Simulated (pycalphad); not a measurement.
Source of the numbers: pycalphad with the COST 507 light-alloy database (1999); pressure 1 atm. The data set is of 1999 and partly superseded. Kinetics are ignored, which matters at the lower temperatures.

Molar enthalpy of Ni-84.47Cu (wt.%) in equilibrium (SER reference):

```
T (K)  H (kJ/mol)  phases
-----  ----------  ------
1950        64.86  liquid
1870        62.19  liquid
1790        59.52  liquid
1710        56.86  liquid
1630        54.21  liquid
1550        51.58  liquid
1510        50.28  liquid
1470        48.98  liquid
1390        31.96     fcc
1350        30.72     fcc
1310        29.50     fcc
1230        27.07     fcc
1150        24.67     fcc
1070        22.30     fcc
990         19.96     fcc
910         17.66     fcc
830         15.38     fcc
750         13.14     fcc
670         10.94     fcc
590          8.77     fcc
510          6.64     fcc
```

Cooling from 1470 K to 1390 K, across the freezing range, releases 17.0 kJ/mol, or 271 J/g. The slope is 33 J/(mol K) in the liquid and 31 J/(mol K) just below the solidus, where it includes any heat of precipitation. Liquidus 1451 K, solidus 1421 K. Changes were sought between steps of 40 K, so a narrower field can be missed.
